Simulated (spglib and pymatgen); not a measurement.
## LaGe3Ir in I4mm

Space group I4mm (No. 107); a = b = 4.4472 Å, c = 10.1035 Å, α = β = γ = 90.00°

```
atom  site  symmetry       x       y       z
----  ----  --------  ------  ------  ------
La      2a       4mm  0.0000  0.0000  0.5785
Ge      4b      2mm.  0.0000  0.5000  0.3426
Ge      2a       4mm  0.0000  0.0000  0.0005
Ir      2a       4mm  0.0000  0.0000  0.2388
```

Question: Expand the sites to the full conventional cell.

Answer: 10 atoms, in fractional coordinates:

```tsv
atom	x	y	z
La	0.0000	0.0000	0.5785
La	0.5000	0.5000	0.0785
Ge	0.0000	0.5000	0.3426
Ge	0.0000	0.5000	0.8426
Ge	0.5000	0.0000	0.3426
Ge	0.5000	0.0000	0.8426
Ge	0.0000	0.0000	0.0005
Ge	0.5000	0.5000	0.5005
Ir	0.0000	0.0000	0.2388
Ir	0.5000	0.5000	0.7388
```

The structure is the DFT-relaxed one (GGA, GGA+U or r2SCAN) of Materials Project entry mp-20910. (spglib and pymatgen; tolerance 0.01 Å.)
